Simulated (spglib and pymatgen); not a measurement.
Ho₂InAu₂: a form to analyse

The cell below is in an arbitrary setting: basis, origin, orientation and order of atoms are not standard.

```xyz
10
Lattice="-5.8992 -1.3164 -6.2520 -4.9357 3.8330 6.0470 -10.3193 4.4845 -3.3027" Properties=species:S:1:pos:R:3 pbc="T T T"
Au   -14.7510     4.8816    -2.3031
Au    -8.1965     2.1311    -2.9593
Au   -11.9638     4.2343    -2.2504
Au   -18.5183     6.9848    -1.5942
Ho   -13.2762     5.1180     0.3093
Ho   -10.0390     2.7434    -0.6602
Ho   -13.4385     3.9980    -4.8629
Ho    -6.3564     1.8880    -0.5906
In    -5.2481     2.9739     2.5006
In    -5.7299     0.3992    -3.6489
```

### Question
What is the symmetry of this crystal? Give space group, standard cell and sites.

### Answer
Tetragonal, point group 4/mmm, Pearson symbol tP10; the primitive cell holds 10 atoms. Sites, in one of the equivalent choices of origin:

Space group P4/mbm (No. 127); a = 7.8667 Å, b = 7.8667 Å, c = 3.7060 Å, α = 90.00°, β = 90.00°, γ = 90.00°

| atom | site | symmetry | x | y | z |
|---|---|---|---|---|---|
| Ho | 4h | m.2m | 0.1699 | 0.3301 | 0.5000 |
| In | 2a | 4/m.. | 0.0000 | 0.0000 | 0.0000 |
| Au | 4g | m.2m | 0.3714 | 0.1286 | 0.0000 |

Structure: Materials Project mp-1080710, relaxed with DFT. (spglib and pymatgen; tolerance 0.01 Å.)
